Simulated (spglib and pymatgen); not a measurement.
A powder of Zr(InBr3)2 is tetragonal.

Simulated powder pattern, Cu Kα, λ = 1.54184 Å (kinematic, ideal powder, no thermal factors, no anomalous dispersion; the 18 strongest lines at most, above 1 %, up to 2θ = 90°):

| 2θ (°) | I/Imax (%) |
|---|---|
| 14.52 | 22 |
| 23.57 | 8.2 |
| 24.31 | 16 |
| 27.24 | 17 |
| 29.28 | 100 |
| 31.78 | 23 |
| 32.47 | 42 |
| 34.65 | 48 |
| 42.34 | 18 |
| 42.88 | 9.8 |
| 48.22 | 36 |
| 49.82 | 10 |
| 54.27 | 10 |
| 55.97 | 15 |
| 56.18 | 11 |
| 58.84 | 9.4 |
| 60.73 | 11 |
| 66.41 | 13 |

Task: What lattice and cell parameters give these lines?

Result: Centring P, a = 7.322 Å, b = 7.322 Å, c = 11.030 Å, α = 90.00°, β = 90.00°, γ = 90.00°. Lines: 14.52° (101), 23.57° (112), 24.31° (200), 27.24° (210), 29.28° (202), 31.78° (212), 32.47° (004), 34.65° (220), 42.34° (312), 42.88° (214), 48.22° (224), 49.82° (400), 54.27° (412), 55.97° (206), 56.18° (420), 58.84° (422), 60.73° (404), 66.41° (424). The structure behind the pattern has space group P4/mnc (No. 128); the lines alone need not fix it.

Structure: Materials Project mp-610738, relaxed with DFT. (spglib and pymatgen; tolerance 0.01 Å.)
